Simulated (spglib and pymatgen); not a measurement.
```
CELL_PARAMETERS angstrom
      5.52640     0.00000     0.00000
     -2.76320     4.78600     0.00000
      0.00000     0.00000     3.65896
ATOMIC_POSITIONS crystal
  Ce 0.00000 0.00000 0.00000
  Si 0.66667 0.33333 0.00000
  Si 0.33333 0.66667 0.00000
  Ir 0.50000 0.00000 0.50000
  Ir 0.50000 0.50000 0.50000
  Ir 0.00000 0.50000 0.50000
```

Q: Reduce this cell to its standard setting and name the space group.

A: Hexagonal, point group 6/mmm, Pearson symbol hP6; the primitive cell holds 6 atoms. Sites, in one of the equivalent choices of origin:

Space group P6/mmm (No. 191); a = 5.5264 Å, b = 5.5264 Å, c = 3.6590 Å, α = 90.00°, β = 90.00°, γ = 120.00°

```csv
atom,site,symmetry,x,y,z
Ce,1a,6/mmm,0.0000,0.0000,0.0000
Si,2c,-6m2,0.3333,0.6667,0.0000
Ir,3g,mmm,0.5000,0.5000,0.5000
```

Coordinates from mp-571044 of the Materials Project (computed, not measured). Worked out with spglib and pymatgen to 0.01 Å.
